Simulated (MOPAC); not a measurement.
A run for MOPAC: PM3 on C3H10O2 (a complex), monomers drawn apart or pushed together.

```
PM3 1SCF PRECISE CHARGE=0 THREADS=1
C3H10O2

O     -0.50999344 1    -0.24998942 1     0.81977079 1
H     -0.89635129 1     0.48937373 1     0.34103602 1
H     -0.84043481 1    -0.16947427 1     1.73175371 1
C      1.37389426 1    -1.09404968 1     5.39625882 1
C      0.46571255 1     0.07829319 1     5.73458470 1
C      1.03632668 1     1.41130656 1     5.29055834 1
O     -0.81333165 1    -0.05826819 1     5.07640049 1
H      2.33626758 1    -0.99073868 1     5.90139411 1
H      1.54620341 1    -1.14097286 1     4.31981886 1
H      0.93082240 1    -2.04001480 1     5.71841068 1
H      0.28866576 1     0.10479376 1     6.81656808 1
H      0.34431463 1     2.22045083 1     5.52577813 1
H      1.21555784 1     1.40398695 1     4.21416711 1
H      1.98186266 1     1.60513672 1     5.79870824 1
H     -1.20192832 1    -0.90306187 1     5.33031529 1
```

The log:

```
*******************************************************************************
 **                                                                           **
 **                              MOPAC v23.2.5                                **
 **                                                                           **
 *******************************************************************************
 ** MOPAC's Digital Object Identifier: https://doi.org/10.5281/zenodo.6511958 **
 **                                                                           **
 ** Please cite the open-source release paper for use of this MOPAC version:  **
 ** J. E. Moussa and J. J. P. Stewart (2026)                                  **
 ** MOPAC: An open-source semiempirical molecular orbital program             **
 ** J. Open Source Softw., 11(119), 8025, https://doi.org/10.21105/joss.08025 **
 *******************************************************************************

                              PM3 CALCULATION RESULTS

 *******************************************************************************
 *  PM3        - The PM3 Hamiltonian to be used
 *
 *
 *
 *                 CHARGE ON SYSTEM = 0
 *
 *
 *
 *  PRECISE    - TIGHTER CRITERIA TO BE USED
 *  1SCF       - DO 1 SCF AND THEN STOP
 *  THREADS=1  - MULTI-THREADING NOT USED
 *  T=         - A TIME OF 172800.0 SECONDS REQUESTED
 *  DUMP=N     - RESTART FILE WRITTEN EVERY 7200.0 SECONDS REQUESTED
 *******************************************************************************
PM3 1SCF PRECISE CHARGE=0 THREADS=1
 C3H10O2

   ATOM   CHEMICAL          X               Y               Z
  NUMBER   SYMBOL      (ANGSTROMS)     (ANGSTROMS)     (ANGSTROMS)

     1       O         -0.50999344  *  -0.24998942  *   0.81977079  *
     2       H         -0.89635129  *   0.48937373  *   0.34103602  *
     3       H         -0.84043481  *  -0.16947427  *   1.73175371  *
     4       C          1.37389426  *  -1.09404968  *   5.39625882  *
     5       C          0.46571255  *   0.07829319  *   5.73458470  *
     6       C          1.03632668  *   1.41130656  *   5.29055834  *
     7       O         -0.81333165  *  -0.05826819  *   5.07640049  *
     8       H          2.33626758  *  -0.99073868  *   5.90139411  *
     9       H          1.54620341  *  -1.14097286  *   4.31981886  *
    10       H          0.93082240  *  -2.04001480  *   5.71841068  *
    11       H          0.28866576  *   0.10479376  *   6.81656808  *
    12       H          0.34431463  *   2.22045083  *   5.52577813  *
    13       H          1.21555784  *   1.40398695  *   4.21416711  *
    14       H          1.98186266  *   1.60513672  *   5.79870824  *
    15       H         -1.20192832  *  -0.90306187  *   5.33031529  *



          CARTESIAN COORDINATES

    NO.       ATOM           X           Y           Z

     1         O         -0.5100     -0.2500      0.8198
     2         H         -0.8964      0.4894      0.3410
     3         H         -0.8404     -0.1695      1.7318
     4         C          1.3739     -1.0940      5.3963
     5         C          0.4657      0.0783      5.7346
     6         C          1.0363      1.4113      5.2906
     7         O         -0.8133     -0.0583      5.0764
     8         H          2.3363     -0.9907      5.9014
     9         H          1.5462     -1.1410      4.3198
    10         H          0.9308     -2.0400      5.7184
    11         H          0.2887      0.1048      6.8166
    12         H          0.3443      2.2205      5.5258
    13         H          1.2156      1.4040      4.2142
    14         H          1.9819      1.6051      5.7987
    15         H         -1.2019     -0.9031      5.3303

  H: (PM3): J. J. P. STEWART, J. COMP. CHEM. 10, 209 (1989).
  C: (PM3): J. J. P. STEWART, J. COMP. CHEM. 10, 209 (1989).
  O: (PM3): J. J. P. STEWART, J. COMP. CHEM. 10, 209 (1989).

           Empirical Formula: C3 H10 O2  =    15 atoms



      MOLECULAR POINT GROUP   :   C1


      RHF CALCULATION, NO. OF DOUBLY OCCUPIED LEVELS = 17


 -------------------------------------------------------------------------------
 PM3 1SCF PRECISE CHARGE=0 THREADS=1
 C3H10O2



     1SCF WAS SPECIFIED, SO BFGS WAS NOT USED
     SCF FIELD WAS ACHIEVED


                              PM3 CALCULATION
                                                       MOPAC v23.2.5 Linux




          FINAL HEAT OF FORMATION =       -116.71244 KCAL/MOL =    -488.32485 KJ/MOL


          COSMO AREA              =        144.21 SQUARE ANGSTROMS
          COSMO VOLUME            =        124.65 CUBIC ANGSTROMS

          IONIZATION POTENTIAL    =         11.191186 EV
          HOMO LUMO ENERGIES (EV) =        -11.191  3.128
          NO. OF FILLED LEVELS    =         17
          MOLECULAR WEIGHT        =         78.1108         POINT GROUP:  C1

          MOLECULAR DIMENSIONS (Angstroms)

            Atom       Atom       Distance
            H     8    H     2     6.59986
            H    12    H    10     4.06922
            H    13    H    15     2.86974


          SCF CALCULATIONS        =          1





   ATOM   CHEMICAL          X               Y               Z
  NUMBER   SYMBOL      (ANGSTROMS)     (ANGSTROMS)     (ANGSTROMS)

     1       O         -0.50999344  *  -0.24998942  *   0.81977079  *
     2       H         -0.89635129  *   0.48937373  *   0.34103602  *
     3       H         -0.84043481  *  -0.16947427  *   1.73175371  *
     4       C          1.37389426  *  -1.09404968  *   5.39625882  *
     5       C          0.46571255  *   0.07829319  *   5.73458470  *
     6       C          1.03632668  *   1.41130656  *   5.29055834  *
     7       O         -0.81333165  *  -0.05826819  *   5.07640049  *
     8       H          2.33626758  *  -0.99073868  *   5.90139411  *
     9       H          1.54620341  *  -1.14097286  *   4.31981886  *
    10       H          0.93082240  *  -2.04001480  *   5.71841068  *
    11       H          0.28866576  *   0.10479376  *   6.81656808  *
    12       H          0.34431463  *   2.22045083  *   5.52577813  *
    13       H          1.21555784  *   1.40398695  *   4.21416711  *
    14       H          1.98186266  *   1.60513672  *   5.79870824  *
    15       H         -1.20192832  *  -0.90306187  *   5.33031529  *

                             CARTESIAN COORDINATES

   1    O       -0.509993440    -0.249989420     0.819770790
   2    H       -0.896351290     0.489373730     0.341036020
   3    H       -0.840434810    -0.169474270     1.731753710
   4    C        1.373894260    -1.094049680     5.396258820
   5    C        0.465712550     0.078293190     5.734584700
   6    C        1.036326680     1.411306560     5.290558340
   7    O       -0.813331650    -0.058268190     5.076400490
   8    H        2.336267580    -0.990738680     5.901394110
   9    H        1.546203410    -1.140972860     4.319818860
  10    H        0.930822400    -2.040014800     5.718410680
  11    H        0.288665760     0.104793760     6.816568080
  12    H        0.344314630     2.220450830     5.525778130
  13    H        1.215557840     1.403986950     4.214167110
  14    H        1.981862660     1.605136720     5.798708240
  15    H       -1.201928320    -0.903061870     5.330315290


           Empirical Formula: C3 H10 O2  =    15 atoms



      MOLECULAR POINT GROUP   :   C1


                  EIGENVALUES
 -39.19607 -36.34284 -32.43261 -27.59584 -20.92201 -17.87373 -17.17525 -16.00600
 -15.75637 -14.43459 -13.85484 -13.31262 -13.31084 -12.83205 -12.37481 -12.13433
 -11.19119   3.12788   3.44575   3.67943   3.82258   4.13365   4.24389   4.32213
   4.40462   4.58098   4.76764   4.88912   5.35208   5.57017


              NET ATOMIC CHARGES AND DIPOLE CONTRIBUTIONS

  ATOM NO.   TYPE          CHARGE      No. of ELECS.   s-Pop       p-Pop
    1          O          -0.359781        6.3598     1.77504     4.58474
    2          H           0.175873        0.8241     0.82413
    3          H           0.183735        0.8163     0.81627
    4          C          -0.150487        4.1505     1.14652     3.00397
    5          C           0.082846        3.9172     1.16825     2.74890
    6          C          -0.119134        4.1191     1.13750     2.98163
    7          O          -0.329459        6.3295     1.81967     4.50979
    8          H           0.049677        0.9503     0.95032
    9          H           0.056958        0.9430     0.94304
   10          H           0.040344        0.9597     0.95966
   11          H           0.036503        0.9635     0.96350
   12          H           0.051388        0.9486     0.94861
   13          H           0.050234        0.9498     0.94977
   14          H           0.044392        0.9556     0.95561
   15          H           0.186911        0.8131     0.81309
 DIPOLE           X         Y         Z       TOTAL
 POINT-CHG.     0.202     0.295     1.016     1.077
 HYBRID        -0.444    -0.049     0.576     0.729
 SUM           -0.242     0.246     1.593     1.630


          ATOMIC ORBITAL ELECTRON POPULATIONS

     Atom    s        px        py        pz
    1  O   1.77504   1.77280   1.54909   1.26285
    2  H   0.82413
    3  H   0.81627
    4  C   1.14652   1.00081   0.97792   1.02525
    5  C   1.16825   0.85029   0.94727   0.95134
    6  C   1.13750   1.00039   0.96532   1.01592
    7  O   1.81967   1.32864   1.44457   1.73658
    8  H   0.95032
    9  H   0.94304
   10  H   0.95966
   11  H   0.96350
   12  H   0.94861
   13  H   0.94977
   14  H   0.95561
   15  H   0.81309

 **********************
 *                    *
 * JOB ENDED NORMALLY *
 *                    *
 **********************




 == MOPAC DONE ==
```

The run finished.

Cost: roughly 0.03 core-seconds.
